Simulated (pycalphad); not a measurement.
CALPHAD calculation (pycalphad, COST 507 light-alloy database (1999)), 1 atm. The data set is of 1999 and partly superseded. Kinetics are ignored, which matters at the lower temperatures.

Molar enthalpy of Al-79.4Cr (at.%) in equilibrium (SER reference):

| T (K) | H (kJ/mol) | phases |
|---|---|---|
| 2400 | 94.06 | liquid |
| 2300 | 89.43 | liquid |
| 2200 | 84.81 | liquid |
| 2150 | 82.50 | liquid |
| 2100 | 75.39 | liquid + bcc |
| 2000 | 52.41 | bcc |
| 1950 | 49.94 | bcc |
| 1900 | 47.54 | bcc |
| 1800 | 42.90 | bcc |
| 1700 | 38.49 | bcc |
| 1600 | 34.29 | bcc |
| 1500 | 30.28 | bcc |
| 1400 | 26.45 | bcc |
| 1300 | 22.80 | bcc |
| 1200 | 19.29 | bcc |
| 1100 | 15.93 | bcc |
| 1000 | 12.68 | bcc |
| 900 | 9.53 | bcc |
| 800 | 6.52 | bcc |
| 700 | 3.63 | bcc |
| 600 | 0.85 | bcc + ALCR2 |
| 500 | -1.92 | bcc + ALCR2 |

Cooling from 2150 K to 2000 K, across the freezing range, releases 30.1 kJ/mol, or 642 J/g. The slope is 46 J/(mol K) in the liquid and 49 J/(mol K) just below the solidus, where it includes any heat of precipitation. Liquidus 2109 K, solidus 2036 K. Changes were sought between steps of 50 K, so a narrower field can be missed.

Database names, with the compositions (at.%) that they take in these runs: ALCR2: Cr 67 Al 33.
